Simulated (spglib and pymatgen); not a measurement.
# La(GePt)₂: one structure

A powder of La(GePt)2 is tetragonal.

Simulated powder pattern, Mo Kα, λ = 0.71073 Å (kinematic, ideal powder, no thermal factors, no anomalous dispersion; the 18 strongest lines at most, above 1 %, up to 2θ = 45°):

```tsv
2θ (°)	I/Imax (%)
8.07	13
12.23	14
13.60	37
15.21	66
15.31	100
18.41	87
20.80	46
22.27	23
23.96	39
26.14	33
27.70	20
29.05	21
30.43	29
33.64	22
37.76	20
38.46	14
41.91	15
42.32	14
```

Assign Miller indices and find the cell.

Centring P, a = b = 4.444 Å, c = 10.106 Å, α = β = γ = 90.00°. Lines: 8.07° (002), 12.23° (102), 13.60° (111), 15.21° (103), 15.31° (112), 18.41° (200), 20.80° (114), 22.27° (105), 23.96° (213), 26.14° (220), 27.70° (116), 29.05° (215), 30.43° (312), 33.64° (314), 37.76° (208), 38.46° (316), 41.91° (420), 42.32° (228). The structure behind the pattern has space group P4/nmm, origin choice 1 (No. 129); the lines alone need not fix it.

Coordinates from mp-1080546 of the Materials Project (computed, not measured). (spglib and pymatgen; tolerance 0.01 Å.)
